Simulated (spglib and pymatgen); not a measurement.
# TlTe: one structure

```cif
data_Te16Tl16
_chemical_formula_sum 'Tl16 Te16'
_space_group_name_H-M_alt 'I4/mcm'
_space_group_IT_number 140
_space_group_name_Hall '-I 4 2c'
_cell_length_a 13.17868
_cell_length_b 13.17868
_cell_length_c 6.19209
_cell_angle_alpha 90.000
_cell_angle_beta 90.000
_cell_angle_gamma 90.000
loop_
_atom_site_label
_atom_site_type_symbol
_atom_site_symmetry_multiplicity
_atom_site_Wyckoff_symbol
_atom_site_fract_x
_atom_site_fract_y
_atom_site_fract_z
_atom_site_occupancy
Tl1 Tl 16 k 0.07948 0.22938 0.00000 1
Te1 Te 4 a 0.00000 0.00000 0.25000 1
Te2 Te 4 d 0.00000 0.50000 0.00000 1
Te3 Te 8 h 0.33765 0.16235 0.00000 1
```

### Question
Compute the powder pattern for Cu Kα radiation (λ = 1.54184 Å).

### Answer
Simulated powder pattern, Cu Kα, λ = 1.54184 Å (kinematic, ideal powder, no thermal factors, no anomalous dispersion; the 30 strongest lines at most, above 1 %, up to 2θ = 90°):

| 2θ (°) | I/Imax (%) | hkl |
|---|---|---|
| 27.06 | 7.5 | (400) |
| 28.35 | 62 | (321) |
| 28.84 | 44 | (002) |
| 30.33 | 61 | (420) |
| 30.42 | 6.8 | (112) |
| 31.50 | 100 | (411) |
| 31.94 | 9.8 | (202) |
| 34.79 | 14 | (222) |
| 36.14 | 11 | (312) |
| 39.60 | 23 | (521) |
| 41.17 | 16 | (332) |
| 42.34 | 20 | (422) |
| 43.43 | 7.1 | (620) |
| 48.62 | 8.6 | (631) |
| 48.87 | 9.9 | (710)+(550) |
| 50.80 | 13 | (323) |
| 50.98 | 6.9 | (602) |
| 52.68 | 6.9 | (721) |
| 52.80 | 24 | (413) |
| 57.68 | 9.6 | (820) |
| 57.74 | 30 | (712)+(552) |
| 58.50 | 7.4 | (523) |
| 59.52 | 12 | (660) |
| 59.74 | 8.7 | (004) |
| 62.01 | 14 | (831) |
| 67.47 | 9.5 | (662) |
| 68.46 | 12 | (424) |
| 77.21 | 7.7 | (833) |
| 83.48 | 9.2 | (10 5 1)+(11 2 1) |
| 89.36 | 8.0 | (664) |

Coordinates from mp-2081 of the Materials Project (computed, not measured). (spglib and pymatgen; tolerance 0.01 Å.)
